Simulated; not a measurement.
This concerns the energy change from cell B to cell A (I taken out, in a slab cell with four atoms a plane). Reaction: cell B → cell A + I (Cmce). Negative: the products are lower in energy.

Cell A: a slab of PbS (rock salt, Fm-3m) cut along (111), 43 atoms, hexagonal cell of 8.39 Å (61.0 Å²), symmetry P3m1 within 0.02 Å, 17.9 Å thick under 16 Å of vacuum, in-plane vectors held at the crystal's; planes from bottom to top: I4 | Pb4 | S4 | Pb4 | S4 | Pb4 | S4 | Pb4 | S4 | Pb4 | I3; added, foreign or displaced atoms, above the top plane and below the bottom plane: four times I bound to 3 Pb at 3.20 Å; three times I bound to 3 Pb at 3.21–3.24 Å; partly filled levels (a metallic host or states in the gap) with PBE; spin state with PBE: no moments, k-point mesh 3×3×1.
```
CELL_PARAMETERS angstrom
      8.39219     0.00000     0.00000
     -4.19610     7.26785     0.00000
      0.00000     0.00000    34.00307
ATOMIC_POSITIONS crystal
  I  0.16693 0.33386 0.23674
  I  0.16693 0.83307 0.23674
  I  0.66667 0.33333 0.23675
  I  0.66614 0.83307 0.23674
  Pb 0.00000 0.00000 0.29816
  Pb 0.99988 0.49994 0.29813
  Pb 0.50006 0.00012 0.29813
  Pb 0.50006 0.49994 0.29813
  S  0.33238 0.16619 0.34891
  S  0.33333 0.66667 0.34890
  S  0.83381 0.16619 0.34891
  S  0.83381 0.66762 0.34891
  Pb 0.16696 0.33391 0.39866
  Pb 0.16696 0.83304 0.39866
  Pb 0.66667 0.33333 0.39883
  Pb 0.66609 0.83304 0.39866
  S  0.00000 0.00000 0.44998
  S  0.99816 0.49908 0.45013
  S  0.50092 0.00184 0.45013
  S  0.50092 0.49908 0.45013
  Pb 0.33192 0.16596 0.49891
  Pb 0.33333 0.66667 0.49940
  Pb 0.83404 0.16596 0.49891
  Pb 0.83404 0.66808 0.49891
  S  0.16793 0.33587 0.55126
  S  0.16793 0.83207 0.55126
  S  0.66667 0.33333 0.55228
  S  0.66413 0.83207 0.55126
  Pb 0.00000 0.00000 0.59941
  Pb 0.99770 0.49885 0.59945
  Pb 0.50115 0.00230 0.59945
  Pb 0.50115 0.49885 0.59945
  S  0.33331 0.16665 0.65116
  S  0.33333 0.66667 0.65894
  S  0.83335 0.16665 0.65116
  S  0.83335 0.66669 0.65116
  Pb 0.16436 0.32872 0.70057
  Pb 0.16436 0.83564 0.70057
  Pb 0.66667 0.33333 0.70107
  Pb 0.67128 0.83564 0.70057
  I  0.99965 0.49983 0.76327
  I  0.50017 0.00035 0.76327
  I  0.50017 0.49983 0.76327
```

Cell B: a slab of PbS (rock salt, Fm-3m) cut along (111), 44 atoms, hexagonal cell of 8.39 Å (61.0 Å²), symmetry P-3m1 within 0.02 Å, 17.9 Å thick under 16 Å of vacuum, in-plane vectors held at the crystal's; planes from bottom to top: I4 | Pb4 | S4 | Pb4 | S4 | Pb4 | S4 | Pb4 | S4 | Pb4 | I4; added, foreign or displaced atoms, above the top plane and below the bottom plane: eight times I bound to 3 Pb at 3.20 Å; spin state with PBE: run without spin, k-point mesh 3×3×1.
```
CELL_PARAMETERS angstrom
      8.39219     0.00000     0.00000
     -4.19610     7.26785     0.00000
      0.00000     0.00000    34.00307
ATOMIC_POSITIONS crystal
  I  0.16667 0.33333 0.23732
  I  0.16667 0.83333 0.23732
  I  0.66667 0.33333 0.23732
  I  0.66667 0.83333 0.23732
  Pb 0.00000 0.00000 0.29879
  Pb 0.00000 0.50000 0.29879
  Pb 0.50000 0.00000 0.29879
  Pb 0.50000 0.50000 0.29879
  S  0.33333 0.16667 0.34910
  S  0.33333 0.66667 0.34910
  S  0.83333 0.16667 0.34910
  S  0.83333 0.66667 0.34910
  Pb 0.16667 0.33333 0.39950
  Pb 0.16667 0.83333 0.39950
  Pb 0.66667 0.33333 0.39950
  Pb 0.66667 0.83333 0.39950
  S  0.00000 0.00000 0.44968
  S  0.00000 0.50000 0.44968
  S  0.50000 0.00000 0.44968
  S  0.50000 0.50000 0.44968
  Pb 0.33333 0.16667 0.50000
  Pb 0.33333 0.66667 0.50000
  Pb 0.83333 0.16667 0.50000
  Pb 0.83333 0.66667 0.50000
  S  0.16667 0.33333 0.55032
  S  0.16667 0.83333 0.55032
  S  0.66667 0.33333 0.55032
  S  0.66667 0.83333 0.55032
  Pb 0.00000 0.00000 0.60050
  Pb 0.00000 0.50000 0.60050
  Pb 0.50000 0.00000 0.60050
  Pb 0.50000 0.50000 0.60050
  S  0.33333 0.16667 0.65090
  S  0.33333 0.66667 0.65090
  S  0.83333 0.16667 0.65090
  S  0.83333 0.66667 0.65090
  Pb 0.16667 0.33333 0.70121
  Pb 0.16667 0.83333 0.70121
  Pb 0.66667 0.33333 0.70121
  Pb 0.66667 0.83333 0.70121
  I  0.00000 0.00000 0.76268
  I  0.00000 0.50000 0.76268
  I  0.50000 0.00000 0.76268
  I  0.50000 0.50000 0.76268
```

Reference: I (Cmce), 4 atoms in the cell, k-point mesh 10×10×4 on the run's own vectors. Conventional cell: a = 7.3477 Å, b = 4.4864 Å, c = 9.6503 Å, α = 90.00°, β = 90.00°, γ = 90.00°.

Plane-wave PAW calculations with the program, its default PAW set, cutoff 420 eV, 500 eV for r2SCAN. The structures are at rest with PBE+D3(BJ), within the held lattices; other levels are single points on them. Neutral cells; Fermi-Dirac smearing of at most 0.05 eV in the solids, energies taken to zero width. The lattices are those relaxed with PBE+D3(BJ), so at other levels the solids can be strained, which adds to the spread. Larger cells are relaxed from a start prepared with the learned potential CHGNet, on a coarser mesh till forces fall under 0.03 eV/Å, which some starts already meet. A dispersion term (D3(BJ), or D4 for r2SCAN) was computed beside these levels and is taken off wherever the name lacks it. The PAW files were made for PBE and serve at the other functionals too. Space groups of crystals are read within 0.01 Å. Nuclei at rest; no vibrational terms. No structure search was made; lower ones may exist. The runs are scalar-relativistic, without spin-orbit coupling. Values are for these cell sizes. The state moves with the level: A has a net moment of 0.4 μB with r2SCAN and 0.0 μB with PBE. The state moves with the level: A has a net moment of 0.4 μB with r2SCAN+D4 and 0.0 μB with PBE. Cell B has symmetry P-3m1 within 0.02 Å and got no random move, so less symmetric positions, which may lie lower, weren't tried.

Question: Predict the value from r2SCAN.

Answer: 1.89 eV, for cell B → cell A + I (Cmce).

Question: List the value at the remaining levels and say how far they part.

Answer: 
```csv
Level,value (eV),less r2SCAN
PBE,1.55,-0.34
PBE+D3(BJ),1.75,-0.14
r2SCAN+D4,1.95,0.06
```

The levels shown span 0.40 eV, from PBE (1.55) to r2SCAN+D4 (1.95).
